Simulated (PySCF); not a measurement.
Gas-phase reaction: 2 CF₂ → CF₄ + C

Energies from PySCF, thermal terms from the rigid-rotor harmonic-oscillator model, ideal gas at 1 bar. Table values come from the NASA 1993 polynomials. After a fit of one offset per element over all species, the range-separated, M06-2X, PBE0/def2-QZVP and CCSD(T)/def2-TZVPP enthalpies, where run, lie to one side of the table for CF₂ (-21 kJ/mol): a fault of the table's entry, another state or a shared error of the levels is possible; this was not checked at source. † marks an energy on the PBE0/def2-TZVP geometry and frequencies; other levels use their own. MP2 and CCSD(T) freeze the core. Open shells (unrestricted): C (multiplicity 3); the rest are closed-shell singlets. Spin-orbit splitting is ignored; it lowers the true energy and changes the entropy of C. MP2 isn't extrapolated to the basis-set limit. CCSD(T) isn't extrapolated to the basis-set limit. The table's entry may be an old estimate for CF₂ (not checked at source).

```
level               ΔH°(298 K), kJ
------------------  --------------
table                        147.6
BLYP/def2-TZVP†                  ?
CCSD(T)/def2-SVP†                ?
M06-2X/def2-TZVP†            162.3
MP2/def2-SVP†                116.1
MP2/def2-TZVPP†                  ?
PBE/def2-SVP                 186.4
ωB97M-V/def2-TZVP†               ?
ωB97X-V/def2-TZVP†           173.7
```

Complete the blanks.


- BLYP/def2-TZVP†, ΔH°(298 K), kJ: 220.7
- CCSD(T)/def2-SVP†, ΔH°(298 K), kJ: 130.8
- MP2/def2-TZVPP†, ΔH°(298 K), kJ: 147.9
- ωB97M-V/def2-TZVP†, ΔH°(298 K), kJ: 187.0
